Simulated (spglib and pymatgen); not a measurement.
Space group R-3m, hexagonal axes (No. 166); a = 4.079 Å, b = 4.079 Å, c = 23.215 Å, α = 90.00°, β = 90.00°, γ = 120.00°

```tsv
atom	site	symmetry	x	y	z
Lu	3a	-3m	0.0000	0.0000	0.0000
Tl	3b	-3m	0.0000	0.0000	0.5000
Se	6c	3m	0.0000	0.0000	0.2669
```

Q: How many optical modes are there at Γ, of which symmetry, and which show in IR and Raman spectra?

A: Point group -3m, 4 atoms in the primitive cell, 12 modes. Γ = A1g + Eg + 3A2u + 3Eu. Acoustic: A2u + Eu. IR active: 2A2u + 2Eu. Raman active: A1g + Eg. Silent: none. (Labels as in phonopy's character tables, standard setting.)

Coordinates from mp-1001611 of the Materials Project (computed, not measured). (spglib and pymatgen; tolerance 0.01 Å.)
